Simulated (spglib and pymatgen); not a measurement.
## LaCu5 in P6/mmm

```cif
data_Cu5La
_chemical_formula_sum 'La1 Cu5'
_space_group_name_H-M_alt 'P6/mmm'
_space_group_IT_number 191
_space_group_name_Hall '-P 6 2'
_cell_length_a 5.12846
_cell_length_b 5.12846
_cell_length_c 4.07358
_cell_angle_alpha 90.000
_cell_angle_beta 90.000
_cell_angle_gamma 120.000
loop_
_atom_site_label
_atom_site_type_symbol
_atom_site_symmetry_multiplicity
_atom_site_Wyckoff_symbol
_atom_site_fract_x
_atom_site_fract_y
_atom_site_fract_z
_atom_site_occupancy
La1 La 1 a 0.00000 0.00000 0.00000 1
Cu1 Cu 3 g 0.50000 0.50000 0.50000 1
Cu2 Cu 2 c 0.33333 0.66667 0.00000 1
```

Task: How many optical modes are there at Γ, of which symmetry, and which show in IR and Raman spectra?

Result: Point group 6/mmm, 6 atoms in the primitive cell, 18 modes. Γ = B1g + E2g + 3A2u + B1u + B2u + 4E1u + E2u. Acoustic: A2u + E1u. IR active: 2A2u + 3E1u. Raman active: E2g. Silent: B1g + B1u + B2u + E2u. (Labels as in phonopy's character tables, standard setting.)

Structure: Materials Project mp-2613, relaxed with DFT. (spglib and pymatgen; tolerance 0.01 Å.)
